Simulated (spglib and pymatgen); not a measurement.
Space group Pnma (No. 62); a = 10.848 Å, b = 6.267 Å, c = 4.939 Å, α = β = γ = 90.00°

```
atom  site  symmetry       x       y       z
----  ----  --------  ------  ------  ------
Li      4a        -1  0.0000  0.0000  0.0000
Tm      4c       .m.  0.2768  0.2500  0.0196
Si      4c       .m.  0.0880  0.2500  0.5826
O       8d         1  0.1630  0.0454  0.7261
O       4c       .m.  0.0978  0.2500  0.2546
O       4c       .m.  0.0507  0.7500  0.2874
```

List all atoms of the conventional cell.

28 atoms, in fractional coordinates:

```tsv
atom	x	y	z
Li	0.0000	0.0000	0.0000
Li	0.0000	0.5000	0.0000
Li	0.5000	0.0000	0.5000
Li	0.5000	0.5000	0.5000
Tm	0.2232	0.7500	0.5196
Tm	0.2768	0.2500	0.0196
Tm	0.7232	0.7500	0.9804
Tm	0.7768	0.2500	0.4804
Si	0.0880	0.2500	0.5826
Si	0.4120	0.7500	0.0826
Si	0.5880	0.2500	0.9174
Si	0.9120	0.7500	0.4174
O	0.1630	0.0454	0.7261
O	0.1630	0.4546	0.7261
O	0.3370	0.5454	0.2261
O	0.3370	0.9546	0.2261
O	0.6630	0.0454	0.7739
O	0.6630	0.4546	0.7739
O	0.8370	0.5454	0.2739
O	0.8370	0.9546	0.2739
O	0.0978	0.2500	0.2546
O	0.4022	0.7500	0.7546
O	0.5978	0.2500	0.2454
O	0.9022	0.7500	0.7454
O	0.0507	0.7500	0.2874
O	0.4493	0.2500	0.7874
O	0.5507	0.7500	0.2126
O	0.9493	0.2500	0.7126
```

Structure: Materials Project mp-15066, relaxed with DFT. By spglib and pymatgen, symprec 0.01 Å.
